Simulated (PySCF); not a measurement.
Gas-phase reaction: GaH3 + 3 F ⇌ GaF3 + 3 H

Energies from PySCF, thermal terms from the rigid-rotor harmonic-oscillator model, ideal gas at 1 bar. † marks an energy on the PBE0/def2-TZVP geometry and frequencies; other levels use their own. 6-31G* has spherical d functions here. Open shells (unrestricted): F (multiplicity 2), H (multiplicity 2); the rest are closed-shell singlets. Spin-orbit splitting is ignored; it lowers the true energy and changes the entropy of F. B3LYP is the form with VWN-RPA correlation. Ga: all electrons, no relativistic terms. GaH3: computed as isolated molecules; such fragments, hydroxides, amides, oligomers or adducts are transient or little studied in the gas.

PBE0/def2-TZVP gives ΔH°(298 K) = -594 kJ.

Problem. What do HF/6-31G*, B3LYP/6-31G*, PBE/def2-TZVP† give?

Solution. HF/6-31G*: -350 kJ; B3LYP/6-31G*: -574 kJ; PBE/def2-TZVP†: -667 kJ. For scale, ΔH°(298 K) is -594 kJ at this level, -596 kJ at ωB97M-V/def2-TZVP†, and runs from -793 to -350 kJ over the 20 levels computed († marks an energy on the PBE0/def2-TZVP geometry).
